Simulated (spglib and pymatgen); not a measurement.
YSn3 is modelled in the cubic space group Pm-3m (No. 221), the Cu3Au type structure, Pearson symbol cP4. Cell: a = 4.700 Å, b = 4.700 Å, c = 4.700 Å, α = 90.00°, β = 90.00°, γ = 90.00°. Y on 1a is coordinated by 12 Sn at 3.324 Å and 6 Y at 4.700 Å. Sn on 3c is surrounded by 8 Sn at 3.324 Å and 4 Y at 3.324 Å (cuboctahedral). (Neighbours: up to the widest gap in distance over summed covalent radii, below 1.35, at either atom.)

Problem. List the strongest reflections for Cu Kα radiation (λ = 1.54184 Å).

Solution. Simulated powder pattern, Cu Kα, λ = 1.54184 Å (kinematic, ideal powder, no thermal factors, no anomalous dispersion; the 30 strongest lines at most, above 1 %, up to 2θ = 90°):

```json
[
 {"2θ (°)": "18.88", "d (Å)": "4.700", "I/Imax (%)": "1.2", "hkl": "(100)"},
 {"2θ (°)": "26.82", "d (Å)": "3.324", "I/Imax (%)": "1.1", "hkl": "(110)"},
 {"2θ (°)": "33.01", "d (Å)": "2.714", "I/Imax (%)": "100", "hkl": "(111)"},
 {"2θ (°)": "38.30", "d (Å)": "2.350", "I/Imax (%)": "50", "hkl": "(200)"},
 {"2θ (°)": "55.28", "d (Å)": "1.662", "I/Imax (%)": "34", "hkl": "(220)"},
 {"2θ (°)": "65.91", "d (Å)": "1.417", "I/Imax (%)": "39", "hkl": "(311)"},
 {"2θ (°)": "69.24", "d (Å)": "1.357", "I/Imax (%)": "11", "hkl": "(222)"},
 {"2θ (°)": "82.00", "d (Å)": "1.175", "I/Imax (%)": "5.3", "hkl": "(400)"}
]
```

Coordinates from mp-11571 of the Materials Project (computed, not measured). By spglib and pymatgen, symprec 0.01 Å.
